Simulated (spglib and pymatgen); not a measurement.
YGa2Ni in Cmcm

Space group Cmcm (No. 63); a = 4.063 Å, b = 10.170 Å, c = 6.618 Å, α = 90.00°, β = 90.00°, γ = 90.00°

| atom | site | symmetry | x | y | z |
|---|---|---|---|---|---|
| Y | 4c | m2m | 0.0000 | 0.0688 | 0.7500 |
| Ga | 8f | m.. | 0.0000 | 0.6488 | 0.0551 |
| Ni | 4c | m2m | 0.0000 | 0.2118 | 0.2500 |

Problem. Decompose the zone-centre vibrations into irreducible representations and say which are IR or Raman active.

Solution. Point group mmm, 8 atoms in the primitive cell, 24 modes. Γ = 4Ag + 3B1g + B2g + 4B3g + Au + 4B1u + 4B2u + 3B3u. Acoustic: B1u + B2u + B3u. IR active: 3B1u + 3B2u + 2B3u. Raman active: 4Ag + 3B1g + B2g + 4B3g. Silent: Au. (Labels as in phonopy's character tables, standard setting.)

The structure is the DFT-relaxed one (GGA, GGA+U or r2SCAN) of Materials Project entry mp-11444. Analysis: spglib and pymatgen, 0.01 Å.
